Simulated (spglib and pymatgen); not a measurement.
Film: LiPF6, R-3, hexagonal axes (No. 148), a = b = 4.8025 Å, c = 12.4613 Å, α = β = 90.00°, γ = 120.00°.

Substrate: InP, F-43m (No. 216), a = b = c = 5.9039 Å, α = β = γ = 90.00°; face (110).

**Question.** Find a small coincidence cell for low-index faces of LiPF6 on InP (110), and its misfit.

**Answer.** One answer among several that fit: lattice matching after Zur and McGill, cells up to 250 Å², about 3 % in length and 1 % in angle, strain as put on the film; geometry alone, chemistry at the interface ignored.

```csv
film face,film meshes,substrate meshes,area (Å²),side 1 (Å),side 2 (Å),angle (°),strain 1 (%),strain 2 (%)
(001),5,4,98.6,8.35,12.52,70.5,+0.4,-1.4
(100),none,–,–,–,–,–,–,–
(110),none,–,–,–,–,–,–,–
(012),6,6,147.9,10.23,14.46,90.0,+2.4,+0.4
```

InP: Structure: Materials Project mp-20351, relaxed with DFT.

Structure: Materials Project mp-9143, relaxed with DFT. Analysis: spglib and pymatgen, 0.01 Å.
